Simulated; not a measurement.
# 2H-NbOSe monolayer in a perpendicular field

Wanted: the out-of-plane response of the 2H-NbOSe monolayer. A positive field points along +c.

Main program and level: unnamed code; plane-wave DFT, PBE-D3(BJ), built-in PAW.

## 1. Starting point

The cell holds 3 atoms: 1 Se, 1 Nb and 1 O. Cell: a = 3.210 Å, b = 3.210 Å, c = 37.159 Å, α = 90.0°, β = 90.0°, γ = 120.0°. Vacuum lies along c.

As a file:

```cif
data_structure
_symmetry_space_group_name_H-M 'P 1'
_symmetry_Int_Tables_number 1
_cell_length_a 3.2102
_cell_length_b 3.2102
_cell_length_c 37.1593
_cell_angle_alpha 90.000
_cell_angle_beta 90.000
_cell_angle_gamma 120.000
_cell_volume 331.64
loop_
_atom_site_label
_atom_site_type_symbol
_atom_site_fract_x
_atom_site_fract_y
_atom_site_fract_z
_atom_site_occupancy
Se1 Se 0.33333 0.66667 0.45884 1
Nb2 Nb 0.00000 0.00000 0.51152 1
O3 O 0.33333 0.66667 0.54116 1
```

## 2. Relaxing the slab

The starting cell is a guess, so the in-plane lattice and the atoms are relaxed first, with the slab cut off from its images along the normal.

Contents of input.yaml:

```yaml
crystal:
  lattice:
    - [3.210232, 0.0, 0.0]
    - [-1.605116, 2.780142464, 0.0]
    - [0.0, 0.0, 37.1592870723]
  atoms:
    - { symbol: Se, position: [0.3333333333, 0.6666666667, 0.4588354983] }
    - { symbol: Nb, position: [0.0, 0.0, 0.5115238329], spin: 1.0 }
    - { symbol: O, position: [0.3333333333, 0.6666666667, 0.5411645017] }
  periodic: [true, true, false]
magnetization:
  spin_polarized: true
kpoints:
  mp_grid: { grid: [12, 12, 1] }
hamiltonian:
  xc: pbe
  dispersion: d3bj
scf:
  occupations: { method: fermi_dirac, width: 0.05 }
  convergence: { dr2_threshold: 1.0e-09 }
relax:
  f_tol: 0.004
  max_steps: 90
  cell: {}
output:
  write_potential: true
  write_density: true
  volumetric_format: npy
```

Run with:

```
> dft run input.yaml --threads 2 --pin off --max-ram 3072MiB --backend cpu --events-out ev --progress --plain --runs-dir out
```

Numbers of over 12 decimals in the logs are rounded to 6 here.

The program printed:

```text
Warning: relax.cell: scf.convergence.dr2_threshold = 1e-9 eV is looser than the 1.75906674048e-10 eV advised for a relaxation that steers and ends on the stress (1e-10 eV for each atom of the cell: 3, times the square of relax.cell.stress_2d_tol = 0.05 N/m over 13.1 Å (the atoms' height at the walk's start and 5 Å past either face), 3.829e-2 GPa, over a crystal's default 0.05). What an SCF threshold leaves in a stress goes as its square root, and in the free energy as the threshold itself, and one threshold admits the most on a small cell: [figures from the program's tests cut] Set scf.convergence.dr2_threshold to 1.75906674048e-10 eV or tighter. [rest of the remark cut]
Engine: dft, aarch64-unknown-linux-gnu
Pseudopotentials: kind: paw
Pseudopotential: Se, paw, valence charge 16, recommended cutoff 420 eV (normal), Se.paw
Pseudopotential: Nb, paw, valence charge 13, recommended cutoff 420 eV (normal), Nb.paw
Pseudopotential: O, paw, valence charge 6, recommended cutoff 420 eV (normal), O.paw
Functional definition: PBE
  parameter kappa = 0.804
  parameter beta = 0.066725
  exchange = pbe_x(kappa = kappa, mu = beta*pi^2/3)
  correlation = pbe_c(beta = beta)
Crystal: 3 atoms, lattice volume = 331.643 Å³
Basis set: ecut = 420 eV, 6617 PW (Γ), exchange–correlation on 48×48×500 points (8 copies of the dense FFT grid, shifted against one another)
Bands: 22, of which v1, the nominal top of the filled ones, is band 18 counted from 1 (17 counted from 0)
Symmetry: 6 space group operations
Space group: P3m1 (ITA 156), of the structure as read, at distance tolerance 6.9e-5 Å
Magnetic group: BNS 156.49 (UNI 1279), of the structure as read, at distance tolerance 6.9e-5 Å
k-points: 19 of 144 (time reversal used)
Non-local potential: Se, projectors of the file, l = 0: 2, l = 1: 2, l = 2: 3, l = 3: 1
Non-local potential: Nb, projectors of the file, l = 0: 3, l = 1: 2, l = 2: 2, l = 3: 1
Non-local potential: O, projectors of the file, l = 0: 2, l = 1: 2, l = 2: 1
PAW form: soft (Blöchl's): semilocal exchange-correlation on the pseudo side does not see the compensation charge
PAW one-centre angular grid: Se, 590 points (default); XC on 64 Gauss nodes
PAW one-centre angular grid: Nb, 590 points (default); XC on 64 Gauss nodes
PAW one-centre angular grid: O, 110 points (default); XC on 64 Gauss nodes
Initial density: superposition of atomic densities (neutral atoms: chi_scale 0, normalization atom)
Starting moments: Σ|m| = 1 μB on 1 of 3 sites
Initial wavefunctions: pseudopotential atomic-orbital guess
Functional: x = pbe(κ = 0.804, μ = 0.219515), c = pbe(β = 0.066725)
SCF iter   1: F=—  HF=-10593.080221 eV  |F-HF|=—  |Δ(HF+E_count)|=         —  Δρ=2.59e-2 (↑2.59e-2 ↓2.39e-2)  dr2=1.10e1  dr2_m=3.07e-2  M=0.841 μB ∫|m|=0.905 μB  β_m=0.30  ethr=3.10e-3  ⟨swp⟩=14.5  Hψ=6370  notcnv=0
Mixer restart at iter 1: flushing history
preconditioner: auto → LDOS  [metal: Δε(μ)=0.038 eV  Ē_g=8.224 eV  σ=0.050 eV  W_gap=0.18  n_scr=22 (ndim 8)  ℏωp=7.9 eV  f_vac=0.813  D(μ)=1.28/eV (n_scr^D=8)]
spin=Collinear: LDOS preconditioning applied to the charge; magnetization (m = ρ↑ − ρ↓) channel mixes plain (no charge-response kernel on spin).
SCF iter   2: F=—  HF=-10591.674662 eV  |F-HF|=—  |Δ(HF+E_count)|=    1.41e0  Δρ=1.43e-2 (↑1.43e-2 ↓1.28e-2)  dr2=3.67e0  dr2_m=1.49e-2  M=0.822 μB ∫|m|=0.890 μB  β_m=0.48  ethr=3.10e-3  ⟨swp⟩=3.3  Hψ=2134  notcnv=0
SCF iter   3: F=—  HF=-10591.284193 eV  |F-HF|=—  |Δ(HF+E_count)|=   3.90e-1  Δρ=3.80e-3 (↑3.36e-3 ↓3.80e-3)  dr2=6.93e-2  dr2_m=2.46e-3  M=0.760 μB ∫|m|=0.827 μB  β_m=0.58  ethr=3.10e-3  ⟨swp⟩=3.2  Hψ=2125  notcnv=0
SCF iter   4: F=—  HF=-10591.303935 eV  |F-HF|=—  |Δ(HF+E_count)|=         —  Δρ=1.60e-3 (↑1.60e-3 ↓9.81e-4)  dr2=1.80e-2  dr2_m=2.30e-3  M=0.739 μB ∫|m|=0.767 μB  β_m=0.58  ethr=1.98e-4  ⟨swp⟩=3.7  Hψ=2464  notcnv=0
SCF iter   5: F=—  HF=-10591.307533 eV  |F-HF|=—  |Δ(HF+E_count)|=   3.60e-3  Δρ=6.19e-4 (↑6.19e-4 ↓5.08e-4)  dr2=1.33e-3  dr2_m=6.91e-4  M=0.738 μB ∫|m|=0.760 μB  β_m=0.72  ethr=5.14e-5  ⟨swp⟩=3.1  Hψ=1482  notcnv=0
SCF iter   6: F=—  HF=-10591.308600 eV  |F-HF|=—  |Δ(HF+E_count)|=   1.07e-3  Δρ=2.64e-4 (↑2.64e-4 ↓2.23e-4)  dr2=1.92e-3  dr2_m=1.23e-4  M=0.738 μB ∫|m|=0.757 μB  β_m=0.69  ethr=3.79e-6  ⟨swp⟩=3.8  Hψ=1875  notcnv=0
SCF iter   7: F=—  HF=-10591.308621 eV  |F-HF|=—  |Δ(HF+E_count)|=   2.11e-5  Δρ=9.63e-5 (↑7.14e-5 ↓9.63e-5)  dr2=6.31e-5  dr2_m=1.34e-5  M=0.739 μB ∫|m|=0.756 μB  β_m=0.73  ethr=3.79e-6  ⟨swp⟩=2.6  Hψ=1167  notcnv=0
SCF iter   8: F=—  HF=-10591.308669 eV  |F-HF|=—  |Δ(HF+E_count)|=   4.76e-5  Δρ=2.70e-5 (↑1.98e-5 ↓2.70e-5)  dr2=1.55e-6  dr2_m=1.24e-6  M=0.739 μB ∫|m|=0.756 μB  β_m=0.79  ethr=1.80e-7  ⟨swp⟩=3.6  Hψ=1706  notcnv=0
SCF iter   9: F=—  HF=-10591.308678 eV  |F-HF|=—  |Δ(HF+E_count)|=   9.70e-6  Δρ=6.52e-6 (↑6.52e-6 ↓4.54e-6)  dr2=1.32e-7  dr2_m=6.41e-8  M=0.739 μB ∫|m|=0.756 μB  β_m=0.83  ethr=4.44e-9  ⟨swp⟩=3.8  Hψ=1975  notcnv=0
SCF iter  10: F=—  HF=-10591.308679 eV  |F-HF|=—  |Δ(HF+E_count)|=   7.95e-7  Δρ=1.69e-6 (↑1.69e-6 ↓1.53e-6)  dr2=2.26e-8  dr2_m=3.59e-9  M=0.740 μB ∫|m|=0.756 μB  β_m=0.91  ethr=3.78e-10  ⟨swp⟩=4.2  Hψ=2060  notcnv=0
SCF iter  11: F=—  HF=-10591.308679 eV  |F-HF|=—  |Δ(HF+E_count)|=   5.83e-8  Δρ=4.03e-7 (↑4.03e-7 ↓3.92e-7)  dr2=9.47e-10  dr2_m=3.32e-10  M=0.740 μB ∫|m|=0.756 μB  β_m=0.83  ethr=6.45e-11  ⟨swp⟩=2.9  Hψ=1747  notcnv=0
SCF iter  12: F=-10591.308679 eV  HF=-10591.308679 eV  |F-HF|=5.69e-9  |Δ(HF+E_count)|=   9.80e-9  Δρ=1.97e-7 (↑1.19e-7 ↓1.97e-7)  dr2=2.51e-10  dr2_m=5.96e-11  M=0.740 μB ∫|m|=0.756 μB  ethr=2.71e-12  ⟨swp⟩=8.7  Hψ=6605  notcnv=0
SCF 1 converged in 12 iterations: F = -10591.308679 eV  dr2 = 2.51e-10
  greatest PAW one-centre occupation: 1.000 electrons in one spin orbital (limit 2), on the Se atom at site 0 (counted from 0), in its partial waves of l = 2
relax step   1: F+E_penalty+E_count = -10591.30867907 eV  Δ(F+E_penalty+E_count) = +0.000e0 eV  max|allowed force component| = 1.884e0 eV/Å  Δτ_max = 0.0000 Å  P = -3.719 N/m  Ω = 331.643 Å³  fix = [c, alpha, beta]  reactions: c -0.000 N/m  (12 SCF iters, accepted)
Crystal: 3 atoms, lattice volume = 330.912 Å³
Basis set: ecut = 420 eV, 6593 PW (Γ), exchange–correlation on 48×48×500 points (8 copies of the dense FFT grid, shifted against one another)
Initial density: handed on by an earlier stage of this run
Starting moments: Σ|m| = 1 μB on 1 of 3 sites; this step starts from the density that it was given
Initial wavefunctions: those handed on with the density
[...]
SCF iter   9: F=—  HF=-10591.526093 eV  |F-HF|=—  |Δ(HF+E_count)|=   1.20e-7  Δρ=1.25e-6 (↑1.25e-6 ↓1.06e-6)  dr2=1.76e-8  dr2_m=6.14e-10  M=0.677 μB ∫|m|=0.692 μB  β_m=0.86  ethr=4.27e-10  ⟨swp⟩=2.8  Hψ=1686  notcnv=0
SCF iter  10: F=—  HF=-10591.526093 eV  |F-HF|=—  |Δ(HF+E_count)|=   1.18e-7  Δρ=4.14e-7 (↑3.29e-7 ↓4.14e-7)  dr2=1.90e-9  dr2_m=2.65e-11  M=0.677 μB ∫|m|=0.692 μB  β_m=0.83  ethr=5.04e-11  ⟨swp⟩=3.6  Hψ=1813  notcnv=0
SCF iter  11: F=-10591.526093 eV  HF=-10591.526093 eV  |F-HF|=1.28e-8  |Δ(HF+E_count)|=   3.55e-8  Δρ=1.40e-7 (↑1.16e-7 ↓1.40e-7)  dr2=1.12e-10  dr2_m=1.27e-11  M=0.677 μB ∫|m|=0.692 μB  ethr=2.86e-12  ⟨swp⟩=9.1  Hψ=6509  notcnv=0
SCF 3 converged in 11 iterations: F = -10591.526093 eV  dr2 = 1.12e-10
relax step   3: F+E_penalty+E_count = -10591.52609303 eV  Δ(F+E_penalty+E_count) = -1.030e-1 eV  max|allowed force component| = 2.684e-1 eV/Å  Δτ_max = 0.0883 Å  P = -0.679 N/m  Ω = 330.030 Å³  energy of the carried Pulay correction = +3.785e-4 eV  fix = [c, alpha, beta]  reactions: c -0.000 N/m  (11 SCF iters, accepted)
[...]
relax step   4: F+E_penalty+E_count = -10591.52948328 eV  Δ(F+E_penalty+E_count) = -3.390e-3 eV  max|allowed force component| = 3.592e-2 eV/Å  Δτ_max = 0.0106 Å  P = -0.079 N/m  Ω = 329.021 Å³  energy of the carried Pulay correction = +6.163e-4 eV  fix = [c, alpha, beta]  reactions: c -0.000 N/m  (9 SCF iters, accepted)
[...]
relax step   5: F+E_penalty+E_count = -10591.52956802 eV  Δ(F+E_penalty+E_count) = -8.474e-5 eV  max|allowed force component| = 5.804e-3 eV/Å  Δτ_max = 0.0019 Å  P = +0.010 N/m  Ω = 328.937 Å³  energy of the carried Pulay correction = +6.362e-4 eV  fix = [c, alpha, beta]  reactions: c +0.000 N/m  (8 SCF iters, accepted)
[...]
relax step   6: F+E_penalty+E_count = -10591.52956192 eV  Δ(F+E_penalty+E_count) = +6.097e-6 eV  max|allowed force component| = 5.299e-4 eV/Å  Δτ_max = 0.0001 Å  P = -0.001 N/m  Ω = 328.966 Å³  energy of the carried Pulay correction = +6.292e-4 eV  fix = [c, alpha, beta]  reactions: c -0.000 N/m  (5 SCF iters, accepted)
Initial wavefunctions: pseudopotential atomic-orbital guess (no wavefunctions were taken with the density)
iter 1 solved again at ethr=7.32e-8 eV; its pass at ethr=3.10e-3 eV (dr2=2.56e-5 eV) is discarded
SCF iter   1: F=—  HF=-10591.529072 eV  |F-HF|=—  |Δ(HF+E_count)|=         —  Δρ=9.18e-6 (↑9.18e-6 ↓8.89e-6)  dr2=1.81e-7  dr2_m=2.86e-10  M=0.659 μB ∫|m|=0.674 μB  β_m=0.65  ethr=7.32e-8  ⟨swp⟩=6.6  Hψ=10878  notcnv=0
spin=Collinear: LDOS preconditioning applied to the charge; magnetization (m = ρ↑ − ρ↓) channel mixes plain (no charge-response kernel on spin).
SCF iter   2: F=—  HF=-10591.528946 eV  |F-HF|=—  |Δ(HF+E_count)|=   1.26e-4  Δρ=2.89e-6 (↑2.89e-6 ↓2.79e-6)  dr2=2.41e-8  dr2_m=7.68e-11  M=0.659 μB ∫|m|=0.674 μB  β_m=0.55  ethr=5.17e-10  ⟨swp⟩=3.7  Hψ=1945  notcnv=0
SCF iter   3: F=—  HF=-10591.528946 eV  |F-HF|=—  |Δ(HF+E_count)|=   6.69e-8  Δρ=1.33e-6 (↑1.33e-6 ↓1.29e-6)  dr2=5.05e-9  dr2_m=3.17e-11  M=0.659 μB ∫|m|=0.674 μB  β_m=0.71  ethr=6.89e-11  ⟨swp⟩=3.5  Hψ=1544  notcnv=0
SCF iter   4: F=—  HF=-10591.528946 eV  |F-HF|=—  |Δ(HF+E_count)|=   1.47e-8  Δρ=2.96e-7 (↑2.96e-7 ↓2.96e-7)  dr2=2.82e-9  dr2_m=2.07e-12  M=0.659 μB ∫|m|=0.674 μB  β_m=0.65  ethr=1.44e-11  ⟨swp⟩=2.8  Hψ=1383  notcnv=0
SCF iter   5: F=-10591.528946 eV  HF=-10591.528946 eV  |F-HF|=9.65e-9  |Δ(HF+E_count)|=   6.06e-9  Δρ=1.15e-7 (↑1.15e-7 ↓1.11e-7)  dr2=2.42e-10  dr2_m=3.68e-13  M=0.659 μB ∫|m|=0.674 μB  ethr=2.86e-12  ⟨swp⟩=13.0  Hψ=7000  notcnv=0
SCF 7 converged in 5 iterations: F = -10591.528946 eV  dr2 = 2.42e-10
relax step   7: F+E_penalty+E_count = -10591.52894638 eV  Δ(F+E_penalty+E_count) = +6.155e-4 eV  max|allowed force component| = 4.943e-4 eV/Å  Δτ_max = 0.0000 Å  P = -0.015 N/m  Ω = 328.966 Å³  fix = [c, alpha, beta]  reactions: c -0.000 N/m  stress off target by 1.49e-2 N/m on what of the cell is left free  SCF on the basis re-selected at this cell (its energy is not comparable with the rows above)  (5 SCF iters)
basis re-selected at this cell: Δ(F+E_penalty+E_count) = +6.155e-4 eV, ΔP = -0.014 N/m vs the last step (what re-selecting the basis moved, of the pressure what is left beyond the Pulay correction that the steps carried, after the strain that the cell walked since its last selection, with what the two solves' SCF thresholds leave and, on support functions, any second-order correction that the steps lacked; it is no m [...]
WARN: The output density's exchange-correlation potential varies sharply where the density is thin. Do not read a vacuum level from v_tot or v_xc, or from such a field of the output density. On a cell that repeats whose density bears no net charge and no dipole along the vacuum's axis use v_es (v_loc + v_h of the components); under efield.dipole_correction with no amplitude use v_es + v_field, which holds any externa [...]
SCF converged after 5 iterations
Magnetization: 0.6595 μB (17.8297 up, 17.1703 down)
Absolute magnetization: 0.6738 μB (∫|ρ↑−ρ↓|, with the PAW one-centre terms)
Spin contamination: 0.0031 ħ² per cell (⟨S²⟩ above its minimum at these occupations)
Per-site moments (μB) at R_I (Å): [(0.00222339, 1.071047), (0.241609, 0.867513), (0.080418, 0.867513)]
Free energy (F): -10591.528946 eV
Harris-Foulkes:  -10591.528946 eV  (|F-HF|=9.65e-9)
Internal energy: -10591.509800 eV  (E = F + TS)
E sigma→0 (E₀):  -10591.519373 eV
Entropy (-TS):   -0.019147 eV (-6.382 meV/atom)
Fermi energy:    -5.319573 eV
--- Per-component energies (eV) ---
  E_band       = -1072.340573
  E_kinetic    = 687.740635
  E_local      = -102072.192879  (includes V_loc(G=0)·N_el)
  E_nonlocal   = -429.548125
  E_hartree    = 50535.084673
  E_xc         = -353.945326
  E_vxc        = -405.784853  (∫ρ·V_xc dr)
  E_paw        = -5141.678349  (= ΣΔE_a)
  E_vpaw       = 77.273148  (= ΣTr[D̂ρ^β])
  E_aug_tail   = 0.001864  (compensation charges beyond the density's cutoff)
  E_ewald      = 46183.769961
  E_disp       = -0.742253  (pairwise vdW)
  E_smearing   = -0.019147  (= −TS)
  E_closure    = -0.000000  (closes the sum)
  Σ components = -10591.528946   (vs F -10591.528946, Δ=0.00e0)
--- Forces (eV/Å), atoms counted from 1 ---
  atom   1  Se     0.00000000    -0.00000000     0.00024617
  atom   2  Nb     0.00000000    -0.00000000    -0.00049403
  atom   3  O      0.00000000    -0.00000000     0.00024876
  max |Σ_I F_I| component: 9.01e-7 eV/Å
--- 2D stress c σ (N/m, compression-positive) ---
       -0.014924       0.000000      -0.000000
        0.000000      -0.014924      -0.000000
       -0.000000      -0.000000      -0.000000
  P = ½ c Tr σ = -0.0149 N/m
--- Band table (eV; the first three rows and the last of 38) ---
  k-point 0 ↑: bands = [... 14 lower, -8.2455, -6.1749, -6.1749, -4.4792, -2.3023, -2.3023, -2.0637, -2.0637]
  k-point 1 ↑: bands = [... 14 lower, -8.1732, -6.4820, -6.2657, -4.5677, -2.5790, -2.3017, -2.2693, -1.9893]
  k-point 2 ↑: bands = [... 14 lower, -8.0846, -7.1990, -6.4507, -4.9874, -3.0234, -2.4677, -2.2007, -1.6374]
  k-point 18 ↓: bands = [... 14 lower, -9.5649, -8.9589, -7.3846, -5.2722, -3.3340, -1.9750, -1.0857, -0.9792]
  the weakly bound empty levels are not read free of the cell's end (no_gap_told)
--- Relaxed structure (6 steps of the walk, 6 accepted, 1 SCFs on fresh bases) ---
  F+E_penalty+E_count = -10591.52894638 eV   max|allowed force component| = 4.943e-4 eV/Å   (the final SCF, on the basis selected at the relaxed cell)
  cell:  # Å, volume = 328.9664 Å³
    - [3.197251, -4.803788493990288e-19, 0]
    - [-1.598626, 2.768901, 0]
    - [0, 0, 37.1592870723]
  atoms:
    - { symbol: Se, position: [0.333333, 0.666667, 0.462042] }
    - { symbol: Nb, position: [-1.4647315413343459e-19, -3.700743415524895e-17, 0.511182] }
    - { symbol: O, position: [0.333333, 0.666667, 0.538299] }
```

Run time: 2 min. Hardware: 2 threads of Arm Neoverse V1, shared host; peak memory 0.69 GiB.

The steps of the relaxation:

```tsv
step	energy less that of the first step (eV)	largest force component (eV/Å)	volume (Å³)
1	0.0000	1.8839	331.64
2	-0.1144	1.9325	330.91
3	-0.2174	0.2684	330.03
4	-0.2208	0.0359	329.02
5	-0.2209	0.0058	328.94
6	-0.2209	0.0005	328.97
7*	-0.2203	0.0005	328.97
```

Relaxation steps marked * repeat the geometry before them on a plane-wave basis chosen anew for their cell, so energy and pressure can jump there.

The run keeps the 6 symmetry operations that it works with, so distortions that break them were not tested.

```tsv
cell as run	before	after	change
a (Å)	3.210	3.197	-0.4 %
b (Å)	3.210	3.197	-0.4 %
```

The atoms that moved most (Å, along periodic axes as changes of fractional coordinates times the final cell, across vacuum about the mean position):

```tsv
atom	dx	dy	dz	length
Se1	0.000	0.000	0.119	0.119
O3	0.000	0.000	-0.106	0.106
Nb2	0.000	0.000	-0.013	0.013
```

Final coordinates:

```xyz
3
Lattice="3.1973 0.0000 0.0000 -1.5986 2.7689 0.0000 0.0000 0.0000 37.1593" Properties=species:S:1:pos:R:3
Se    0.0000    1.8459   17.1692
Nb    0.0000    0.0000   18.9952
O     0.0000    1.8459   20.0028
```

This step gave:

```
energy at zero smearing : -10591.5194 eV
total moment            : 0.6595 μB
site moments            : 0.002223, 0.2416, 0.08042 μB
```

Site moment by atom:

```tsv
atom	site moment (μB)
Se1	0.002
Nb2	0.242
O3	0.080
```

The lattice constant a goes from 3.210 to 3.197 Å.

(Continued in part 2 of 2.)

[Logs are printed without paths, hosts, clocks, repeated set-up lines and the standing remarks that a program may print on its own settings, such as how far it seeks lower states.]

[Hosts, paths, dates, database ids (printed as entryN), source tags and the programs' standing remarks are cut or masked in the printed files.]

[Maps of the electrostatic potential energy from the program leave out the sawtooth potential of an applied field or a dipole correction, so their vacuum need not be flat; planar profiles and work functions include it.]
